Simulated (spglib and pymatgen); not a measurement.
# Te: a form to analyse

Space group C2/m (No. 12); a = 7.641 Å, b = 4.296 Å, c = 5.977 Å, α = 90.00°, β = 90.90°, γ = 90.00°

```
atom  site  symmetry       x       y       z
----  ----  --------  ------  ------  ------
Te      4i         m  0.3095  0.0000  0.3388
Te      2a       2/m  0.0000  0.0000  0.0000
```

Problem. Compute the powder pattern for Cu Kα1 radiation (λ = 1.54056 Å).

Solution. Simulated powder pattern, Cu Kα1, λ = 1.54056 Å (kinematic, ideal powder, no thermal factors, no anomalous dispersion; the 30 strongest lines at most, above 1 %, up to 2θ = 90°):

| 2θ (°) | d (Å) | I/Imax (%) | hkl |
|---|---|---|---|
| 27.49 | 3.242 | 2.3 | (-2 0 1) |
| 27.90 | 3.196 | 49 | (201) |
| 28.00 | 3.184 | 100 | (-1 1 1) |
| 37.90 | 2.372 | 21 | (-2 0 2) |
| 38.66 | 2.327 | 43 | (112) |
| 41.17 | 2.191 | 31 | (310) |
| 42.02 | 2.148 | 17 | (020) |
| 44.19 | 2.048 | 2.0 | (311) |
| 45.50 | 1.992 | 13 | (003) |
| 49.85 | 1.828 | 7.7 | (-4 0 1) |
| 51.20 | 1.783 | 18 | (221) |
| 51.34 | 1.778 | 2.0 | (-3 1 2) |
| 57.64 | 1.598 | 5.4 | (402) |
| 57.87 | 1.592 | 12 | (-2 2 2) |
| 62.54 | 1.484 | 8.3 | (-3 1 3) |
| 63.49 | 1.464 | 9.0 | (313) |
| 63.65 | 1.461 | 9.6 | (023) |
| 66.53 | 1.404 | 2.2 | (-5 1 1) |
| 67.04 | 1.395 | 5.8 | (511) |
| 67.20 | 1.392 | 6.3 | (-4 2 1) |
| 67.23 | 1.391 | 7.8 | (-1 1 4) |
| 67.64 | 1.384 | 4.0 | (204) |
| 68.37 | 1.371 | 7.7 | (-1 3 1) |
| 72.38 | 1.305 | 4.1 | (-5 1 2) |
| 73.85 | 1.282 | 5.2 | (422) |
| 74.54 | 1.272 | 6.1 | (132) |
| 76.21 | 1.248 | 5.0 | (330) |
| 82.92 | 1.163 | 4.6 | (224) |
| 85.38 | 1.136 | 4.4 | (115) |
| 89.38 | 1.095 | 2.2 | (620) |

The structure is the DFT-relaxed one (GGA, GGA+U or r2SCAN) of Materials Project entry mp-570459. (spglib and pymatgen; tolerance 0.01 Å.)
